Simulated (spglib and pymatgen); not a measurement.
```cif
data_H32B12Cs4
_chemical_formula_sum 'Cs4 B12 H32'
_space_group_name_H-M_alt 'Ama2'
_space_group_IT_number 40
_space_group_name_Hall 'A 2 -2a'
_cell_length_a 9.49762
_cell_length_b 8.87343
_cell_length_c 7.61754
_cell_angle_alpha 90.000
_cell_angle_beta 90.000
_cell_angle_gamma 90.000
loop_
_atom_site_label
_atom_site_type_symbol
_atom_site_symmetry_multiplicity
_atom_site_Wyckoff_symbol
_atom_site_fract_x
_atom_site_fract_y
_atom_site_fract_z
_atom_site_occupancy
Cs1 Cs 4 b 0.75000 0.17460 0.00140 1
B1 B 8 c 0.15540 0.22390 0.99640 1
B2 B 4 b 0.75000 0.10520 0.49990 1
H1 H 8 c 0.11240 0.16410 0.12970 1
H2 H 8 c 0.11250 0.17000 0.85990 1
H3 H 4 b 0.75000 0.02980 0.36780 1
H4 H 4 b 0.25000 0.46820 0.13470 1
H5 H 8 c 0.59940 0.14660 0.49960 1
```

**Question.** How many optical modes are there at Γ, of which symmetry, and which show in IR and Raman spectra?

**Answer.** Point group mm2, 24 atoms in the primitive cell, 72 modes. Γ = 20A1 + 16A2 + 16B1 + 20B2. Acoustic: A1 + B1 + B2. IR active: 19A1 + 15B1 + 19B2. Raman active: 19A1 + 16A2 + 15B1 + 19B2. Silent: none. (Labels as in phonopy's character tables, standard setting.)

**Question.** State what symmetry allows for the dielectric, piezoelectric and elastic tensors.

**Answer.** 
```
Property                                                                                Value
------------------------  -------------------------------------------------------------------
Point group                                                                               mm2
Centre of inversion                                                                        no
Chiral (Sohncke) group                                                                     no
Spontaneous polarisation                                                allowed, components z
Dielectric tensor                                       3 independent; non-zero ε11, ε22, ε33
Piezoelectric tensor                          5 independent; non-zero d15, d24, d31, d32, d33
Elastic tensor            9 independent; non-zero C11, C12, C13, C22, C23, C33, C44, C55, C66
```

(Cartesian frame: a along x, b in the xy plane; Voigt indices.)

The structure is the DFT-relaxed one (GGA, GGA+U or r2SCAN) of Materials Project entry mp-1191955. By spglib and pymatgen, symprec 0.01 Å.
